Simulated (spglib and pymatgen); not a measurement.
```cif
data_I4K4
_chemical_formula_sum 'K4 I4'
_space_group_name_H-M_alt 'Cmcm'
_space_group_IT_number 63
_space_group_name_Hall '-C 2c 2'
_cell_length_a 5.02532
_cell_length_b 8.51045
_cell_length_c 8.67659
_cell_angle_alpha 90.000
_cell_angle_beta 90.000
_cell_angle_gamma 90.000
loop_
_space_group_symop_operation_xyz
  'x, y, z'
  '-x, -y, -z'
  '-x, -y, z+1/2'
  'x, y, -z+1/2'
  'x, -y, -z'
  '-x, y, z'
  '-x, y, -z+1/2'
  'x, -y, z+1/2'
  'x+1/2, y+1/2, z'
  '-x+1/2, -y+1/2, -z'
  '-x+1/2, -y+1/2, z+1/2'
  'x+1/2, y+1/2, -z+1/2'
  'x+1/2, -y+1/2, -z'
  '-x+1/2, y+1/2, z'
  '-x+1/2, y+1/2, -z+1/2'
  'x+1/2, -y+1/2, z+1/2'
loop_
_atom_site_label
_atom_site_type_symbol
_atom_site_symmetry_multiplicity
_atom_site_Wyckoff_symbol
_atom_site_fract_x
_atom_site_fract_y
_atom_site_fract_z
_atom_site_occupancy
K1 K 4 b 0.00000 0.50000 0.00000 1
I1 I 4 c 0.00000 0.15977 0.25000 1
```

**Question.** List the strongest reflections for Cu Kα1 radiation (λ = 1.54056 Å).

**Answer.** Simulated powder pattern, Cu Kα1, λ = 1.54056 Å (kinematic, ideal powder, no thermal factors, no anomalous dispersion; the 30 strongest lines at most, above 1 %, up to 2θ = 90°):

| 2θ (°) | I/Imax (%) | hkl |
|---|---|---|
| 20.45 | 20 | (002) |
| 22.95 | 100 | (111) |
| 23.26 | 56 | (021) |
| 29.12 | 58 | (112) |
| 29.38 | 21 | (022) |
| 35.70 | 19 | (200) |
| 36.34 | 36 | (130) |
| 37.37 | 28 | (113) |
| 37.57 | 16 | (023) |
| 41.50 | 6.7 | (202) |
| 41.60 | 12 | (004) |
| 42.05 | 13 | (132) |
| 43.05 | 21 | (221) |
| 43.77 | 7.3 | (041) |
| 46.89 | 11 | (222) |
| 47.56 | 8.8 | (042) |
| 52.80 | 12 | (223) |
| 55.96 | 10 | (204) |
| 56.40 | 19 | (134) |
| 56.98 | 8.0 | (311) |
| 57.14 | 7.9 | (115) |
| 57.71 | 6.4 | (241) |
| 58.15 | 9.6 | (151) |
| 60.15 | 6.6 | (312) |
| 60.87 | 8.1 | (242) |
| 64.56 | 6.3 | (330) |
| 65.24 | 5.3 | (313) |
| 66.33 | 6.5 | (153) |
| 69.36 | 5.1 | (225) |
| 79.78 | 6.9 | (334) |

Structure: Materials Project mp-1078836, relaxed with DFT. (spglib and pymatgen; tolerance 0.01 Å.)
